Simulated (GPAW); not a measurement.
# Polarising 1T-TiSeTe monolayer with a field along the normal

The dipole of the cell at several fields, atoms fixed. What does the strongest field give, and what length does the slope stand for?

Set-up. GPAW 26.7.0, plane waves (400 eV), PAW setups, PBE, 9×9 mesh, a dipole layer in the vacuum; geometry relaxed without an applied field with GPAW. The cell's area is 11.47 Å², and e/ε0 = 180.95 V Å.

The runs, one held back:

```
field (V/Å)  dipole (e Å)
       −0.2       −0.0849
       −0.1       −0.0489
      −0.05       −0.0309
       0.05        0.0052
        0.1        0.0232
        0.2        0.0593
        0.3             ?
```

**Question.** What is the dipole at 0.3 V/Å?

A: A line through the 6 points has the slope α = 0.361 e Å per V/Å and the intercept p₀ = −0.0128 e Å (r.m.s. residual 2.7e−05). At 0.3 V/Å it gives p = −0.0128 + 0.361 × 0.3 = 0.0953 e Å; the run gives 0.0955 e Å, so the response stays linear to 0.2 % of the induced part. Dividing by ε0 and the area: α/(ε0 A) = 0.361 × 180.95 / 11.47 = 5.69 Å, against 3.29 Å between the outer nuclei.

**Limits.** This is the electronic response alone; ions that move would add to it in polar layers. No run was spin-polarised, so magnetic states weren't tested. Spin-orbit coupling is left out, which matters for the heavier atoms here. Layers with unlike faces were relaxed with their cell in a fully periodic cell without the dipole layer, so their atoms felt a small spurious field.

Measured cost of this study's runs, whether or not they are used above (GPAW, PBE, TiTeSe, 3 atoms, k-mesh 9×9), all on 1 thread of Arm Neoverse V2, shared host:

| run | cutoff | runs | wall time |
| --- | --- | --- | --- |
| relaxation | 600 eV | 1 | 5.9 min |
| whole script | 400 eV | 8 | 24 to 86 s each |

[Logs are printed without paths, hosts, clocks, repeated set-up lines and the standing remarks that a program may print on its own settings, such as how far it seeks lower states.]
